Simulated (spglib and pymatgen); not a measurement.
# Ni5Ge3: one structure

This cell was written in a non-standard basis with a shifted origin.

```yaml
crystal:
  lattice:
    - [11.95560, 6.72994, -5.98629]
    - [5.76785, 7.49817, -5.03612]
    - [3.51644, 5.22670, 0.40633]
  atoms:
    - { symbol: Ge, position: [0.89790, 0.33295, 0.37834] }
    - { symbol: Ge, position: [0.39790, 0.62685, 0.79054] }
    - { symbol: Ge, position: [0.59876, 0.24550, 0.45274] }
    - { symbol: Ge, position: [0.09876, 0.61380, 0.71614] }
    - { symbol: Ge, position: [0.69704, 0.71430, 0.71614] }
    - { symbol: Ge, position: [0.19704, 0.34600, 0.45274] }
    - { symbol: Ni, position: [0.64790, 0.97990, 0.08444] }
    - { symbol: Ni, position: [0.00215, 0.94336, 0.09502] }
    - { symbol: Ni, position: [0.06243, 0.32609, 0.41108] }
    - { symbol: Ni, position: [0.23337, 0.63371, 0.75780] }
    - { symbol: Ni, position: [0.14790, 0.97990, 0.08444] }
    - { symbol: Ni, position: [0.79365, 0.00586, 0.09502] }
    - { symbol: Ni, position: [0.29365, 0.01644, 0.07386] }
    - { symbol: Ni, position: [0.56243, 0.65273, 0.75780] }
    - { symbol: Ni, position: [0.50215, 0.95394, 0.07386] }
    - { symbol: Ni, position: [0.73337, 0.30707, 0.41108] }
```

Task: Determine the space group and list the independent atoms.

Result: Monoclinic, point group 2/m, Pearson symbol mS32; the primitive cell holds 16 atoms. Sites, in one of the equivalent choices of origin:

Space group C2/c (No. 15); a = 10.717 Å, b = 6.674 Å, c = 6.307 Å, α = γ = 90.00°, β = 120.90°

```json
[
 {"atom": "Ni", "site": "8f", "symmetry": "1", "x": "0.0730", "y": "0.7447", "z": "0.1458"},
 {"atom": "Ni", "site": "4d", "symmetry": "-1", "x": "0.2500", "y": "0.2500", "z": "0.5000"},
 {"atom": "Ni", "site": "8f", "symmetry": "1", "x": "0.1740", "y": "0.0867", "z": "0.0855"},
 {"atom": "Ge", "site": "4e", "symmetry": "2", "x": "0.0000", "y": "0.1031", "z": "0.2500"},
 {"atom": "Ge", "site": "8f", "symmetry": "1", "x": "0.1506", "y": "0.4342", "z": "0.0491"}
]
```

Structure: Materials Project mp-1428, relaxed with DFT. By spglib and pymatgen, symprec 0.01 Å.
